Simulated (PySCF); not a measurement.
Gas-phase reaction: H3SiSiCl3 + 6 H ⇌ 2 SiH3 + 3 HCl

Energies from PySCF (xtb for GFN2), thermal terms from the rigid-rotor harmonic-oscillator model, ideal gas at 1 bar. † marks an energy on the PBE0/def2-TZVP geometry and frequencies; other levels use their own. CCSD(T) freezes the core. 6-31G* has spherical d functions here. Open shells (unrestricted): H (multiplicity 2), SiH3 (multiplicity 2); the rest are closed-shell singlets. GFN2 has no spin-polarisation term. B3LYP is the form with VWN-RPA correlation. H3SiSiCl3: computed as isolated molecules; such fragments, hydroxides, amides, oligomers or adducts are transient or little studied in the gas. CCSD(T) isn't extrapolated to the basis-set limit. The harmonic model lacks anharmonicity and excited electronic states, which grow with temperature; levels with a mode under 35 cm⁻¹ are left out. Internal rotation in H3SiSiCl3 is treated as a harmonic vibration of one conformer, which makes the entropy rough.

```tsv
level	ΔE electronic, kJ	ΔH°(298 K), kJ	ΔS°(298 K), J/K	ΔG°(1000 K), kJ
B3LYP/def2-TZVP†	-863	-793	-70	-685
CCSD(T)/def2-SVP†	-818	-748	-70	-639
GFN2-xTB	-1097	-1032	-87	-908
HF/6-31G*	-597	-520	-65	-417
M06-2X/def2-TZVP†	-786	-716	-70	-608
PBE/def2-SVP	-762	-695	-71	-586
PBE/def2-TZVP†	-774	-704	-70	-596
PBE0/def2-SVP†	-770	-700	-70	-592
PBE0/def2-TZVP	-773	-703	-70	-594
```
ΔH° is lowest at GFN2-xTB and highest at HF/6-31G*. No reference value is set beside these.
